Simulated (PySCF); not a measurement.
Gas-phase reaction: 3 SiCl2F2 ⇌ SiF2 + 2 SiCl3 + 2 F2

Method: PySCF energies plus ideal-gas RRHO corrections (1 bar). † marks an energy on the PBE0/def2-TZVP geometry and frequencies; other levels use their own. 6-31G* has spherical d functions here. Open shells (unrestricted): SiCl3 (multiplicity 2); the rest are closed-shell singlets. B3LYP is the form with VWN-RPA correlation.

HF/6-31G* gives ΔH°(298 K) = 2105 kJ.

Task: What do B3LYP/6-31G*, B3LYP/def2-TZVP†, PBE0/def2-QZVP† give?

Result: B3LYP/6-31G*: 1979 kJ; B3LYP/def2-TZVP†: 2024 kJ; PBE0/def2-QZVP†: 2055 kJ. For scale, ΔH°(298 K) is 2105 kJ at this level, 2097 kJ at ωB97M-V/def2-TZVP†, and runs from 1728 to 2187 kJ over the 20 levels computed († marks an energy on the PBE0/def2-TZVP geometry).
